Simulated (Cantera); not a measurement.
# Si + Br2 + N2 (silicon etching in halogen gases)

A closed system holds: 1 mol Si, 7.6 mol Br2, 0.22 mol N2, at 3.10 mbar.

Method: chemical equilibrium by Gibbs-energy minimisation in Cantera with the NASA 1993 tables (ideal gas, pure condensed phases). Candidate condensed phases: Br2, Si, Si3N4; 13 gas species. The tables' values for SiBr3 are old estimates; treat these amounts as uncertain. The numbers say what is thermodynamically allowed, not how fast it happens.

From 1348 K to 1548 K nothing is condensed. The main Si-bearing gas is SiBr4 throughout.

```
T (K)   x Br   x Br2  x SiBr4    x N2   x SiBr2
-----  -----  ------  -------  ------  --------
1348   0.767   0.123   0.0900  0.0199   4.76e-5
1373   0.796  0.0959   0.0875  0.0194  0.000110
1398   0.820  0.0745   0.0853  0.0190  0.000252
1423   0.839  0.0578   0.0830  0.0187  0.000564
1448   0.853  0.0447   0.0804  0.0184   0.00123
1473   0.864  0.0347   0.0769  0.0182   0.00260
1498   0.874  0.0270   0.0718  0.0179   0.00524
1523   0.881  0.0212   0.0642  0.0176   0.00989
1548   0.888  0.0166   0.0538  0.0173    0.0171
```
x: gas mole fraction; nothing condenses.
